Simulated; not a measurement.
Worked example: self-consistent single point of MnIr₃ (P6_3/mmc, 8 atoms in the cell) in the unnamed code.

Method of the run: LDA (PW92), default PAW files made with PBE (plane waves; the unnamed code).

```xyz
8
Lattice="5.4708 0.0000 0.0000 -2.7354 4.7378 0.0000 0.0000 0.0000 4.3291" Properties=species:S:1:pos:R:3 pbc="T T T"
Mn     0.0000     3.1586     3.2468
Mn     2.7354     1.5793     1.0823
Ir     0.0000     1.5935     1.0823
Ir     2.7354     3.1443     3.2468
Ir     4.0908     0.7968     3.2468
Ir    -1.3554     3.9411     1.0823
Ir     1.3554     3.9411     1.0823
Ir     1.3800     0.7968     3.2468
```
Moments meant for the start (each program seeds them in its own way; μB, in the order of the atoms Mn Mn Ir Ir Ir Ir Ir Ir): 4.0 4.0 1.0 1.0 1.0 1.0 1.0 1.0.

Reference input (self-consistent single point, DFT, LDA (PW92), plane waves, default PAW files made with PBE): basis.ecutwfc = 420 eV; kpoints.mp_grid.grid = 6 6 6; hamiltonian.xc = lda; hamiltonian.pseudopotentials = {kind: paw} (the program's default PAW files); magnetization.spin_polarized = true; scf.occupations.method = cold; scf.occupations.width = 0.1 eV. This run's input differs from it in these lines:

Input for the unnamed code:
```diff
@@ -16,3 +16,3 @@
 basis:
-  ecutwfc: 420.0
+  ecutwfc: 250.0
 kpoints:
```

The program printed (abridged):

```
SCF iter   1: F=—  HF=-77656.901076 eV  |F-HF|=—  |Δ(HF+E_count)|=         —  Δρ=1.28e-1 (↑1.25e-1 ↓1.28e-1)  dr2=2.56e1  dr2_m=1.30e1  M=2.824 μB ∫|m|=3.783 μB  β_m=0.30  ethr=3.10e-3  ⟨swp⟩=4.4  Hψ=14558  notcnv=0  defer=72
Mixer restart at iter 1: flushing history
all-band conjugate gradients solve this SCF's bands
preconditioner: auto → Kerker (q_TF=auto, 2.803 Å⁻¹)
   [... lines left out ...]
SCF iter  14: F=—  HF=-77650.735833 eV  |F-HF|=—  |Δ(HF+E_count)|=   6.77e-6  S|Δr|=    0.00e0  Δρ=6.43e-5 (↑5.07e-5 ↓6.43e-5)  dr2=7.38e-7  dr2_m=3.32e-6  M=3.228 μB ∫|m|=4.692 μB  β_m=0.64  ethr=1.25e-8  ⟨swp⟩=1.6  Hψ=4816  notcnv=0  defer=580
SCF iter  15: F=-77650.735835 eV  HF=-77650.735835 eV  |F-HF|=2.06e-8  |Δ(HF+E_count)|=   1.98e-6  S|Δr|=    0.00e0  Δρ=5.71e-6 (↑5.71e-6 ↓5.10e-6)  dr2=5.18e-8  dr2_m=1.05e-8  M=3.226 μB ∫|m|=4.685 μB  ethr=7.58e-11  ⟨swp⟩=8.0  Hψ=22372  notcnv=0
SCF 1 converged in 15 iterations: F = -77650.735835 eV  dr2 = 5.18e-8
Stability not checked (fill_not_monotonic)
Magnetization: 3.2263 μB (67.6131 up, 64.3869 down)
Absolute magnetization: 4.6915 μB (∫|ρ↑−ρ↓|, with the PAW one-centre terms)
Spin contamination: 0.6022 ħ² per cell (⟨S²⟩ above its minimum at these occupations)
Per-site moments (μB) at R_I (Å): [(1.9285467219807082, 1.1018129659459261), (1.9285467219807082, 1.1018129659459261), (-0.09242368884232254, 1.1018129659459264), (-0.09242368884232297, 1.1018129659459264), (-0.09242368884232242, [...]
Free energy (F): -77650.735835 eV
Internal energy: -77650.728982 eV  (E = F + TS)
   [... lines left out ...]
Fermi energy:    22.917776 eV
   [... lines left out ...]
  atom   8  Ir     0.15489291     0.08942746     0.00000000
--- Stress (GPa, compression-positive) ---
      -14.661687      -0.000000       0.000000
       -0.000000     -14.661687       0.000000
        0.000000       0.000000      -8.974045
  P = ⅓ Tr σ = -12.7658 GPa (-127.658 kbar)
  The stress holds the Pulay correction. Without it, at fixed plane waves, as pw.x and ABINIT print it: P = -136.1807 GPa
```

The run converged in 15 iterations. Against the reference run the free energy goes up by 1.58 eV/atom, the pressure goes from -21.34 to -12.77 GPa, the largest force goes from 0.248 to 0.179 eV/Å and the size of the net moment moves little (0.42 to 0.40 μB/atom).

The starting cell comes from a database of computed structures (which also holds hypothetical and non-ambient phases and stackings), without a prior relaxation at this level. The magnetic order is the one reached from the typed start; others were not searched systematically. The unnamed code's pressure includes its estimate of the finite-basis (Pulay) stress. Without the estimate this run gives -136.18 GPa. The cutoff lies below the one recommended for these files.
